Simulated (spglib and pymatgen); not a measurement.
Simulated powder pattern, Co Kα, λ = 1.79026 Å (kinematic, ideal powder, no thermal factors, no anomalous dispersion; the 14 strongest lines at most, above 1 %, up to 2θ = 90°):

```json
[
 {"2θ (°)": "16.77", "I/Imax (%)": "79"},
 {"2θ (°)": "17.66", "I/Imax (%)": "43"},
 {"2θ (°)": "19.86", "I/Imax (%)": "39"},
 {"2θ (°)": "27.23", "I/Imax (%)": "43"},
 {"2θ (°)": "28.06", "I/Imax (%)": "100"},
 {"2θ (°)": "28.33", "I/Imax (%)": "96"},
 {"2θ (°)": "29.19", "I/Imax (%)": "36"},
 {"2θ (°)": "32.53", "I/Imax (%)": "24"},
 {"2θ (°)": "33.55", "I/Imax (%)": "26"},
 {"2θ (°)": "33.74", "I/Imax (%)": "43"},
 {"2θ (°)": "40.25", "I/Imax (%)": "39"},
 {"2θ (°)": "40.35", "I/Imax (%)": "52"},
 {"2θ (°)": "50.91", "I/Imax (%)": "32"},
 {"2θ (°)": "51.39", "I/Imax (%)": "28"}
]
```

Which structure gives this pattern?
A) Cs2NaCo(CN)6, P2₁/c (No. 14), a = 7.5833 Å, b = 7.6826 Å, c = 13.2366 Å, α = γ = 90.00°, β = 124.94°
B) Cs2KCo(CN)6, P2₁/c (No. 14), a = 7.7427 Å, b = 8.1645 Å, c = 13.6098 Å, α = γ = 90.00°, β = 124.46°
C) Rb2NaCo(CN)6, P2₁/c (No. 14), a = 7.3424 Å, b = 7.7298 Å, c = 12.8633 Å, α = γ = 90.00°, β = 124.34°
D) K2NaCo(CN)6, P2₁/c (No. 14), a = 7.1045 Å, b = 7.6043 Å, c = 12.5256 Å, α = γ = 90.00°, β = 123.83°

D, K2NaCo(CN)6, P2₁/c (No. 14), a = 7.1045 Å, b = 7.6043 Å, c = 12.5256 Å, α = γ = 90.00°, β = 123.83°

Other candidates: Cs2KCo(CN)6, DFT-relaxed, Materials Project mp-505662; Rb2NaCo(CN)6, DFT-relaxed, Materials Project mp-6896; Cs2NaCo(CN)6, DFT-relaxed, Materials Project mp-669384.

Coordinates from mp-567824 of the Materials Project (computed, not measured). Worked out with spglib and pymatgen to 0.01 Å.
